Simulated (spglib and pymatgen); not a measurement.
YbIn5Rh in P4/mmm

Space group P4/mmm (No. 123); a = b = 4.687 Å, c = 7.555 Å, α = β = γ = 90.00°

```tsv
atom	site	symmetry	x	y	z
Yb	1a	4/mmm	0.0000	0.0000	0.0000
In	1c	4/mmm	0.5000	0.5000	0.0000
In	4i	2mm.	0.0000	0.5000	0.3000
Rh	1b	4/mmm	0.0000	0.0000	0.5000
```

**Question.** Expand the sites to the full conventional cell.

**Answer.** 7 atoms, in fractional coordinates:

```csv
atom,x,y,z
Yb,0.0000,0.0000,0.0000
In,0.5000,0.5000,0.0000
In,0.0000,0.5000,0.3000
In,0.0000,0.5000,0.7000
In,0.5000,0.0000,0.3000
In,0.5000,0.0000,0.7000
Rh,0.0000,0.0000,0.5000
```

Structure: Materials Project mp-11100, relaxed with DFT. By spglib and pymatgen, symprec 0.01 Å.
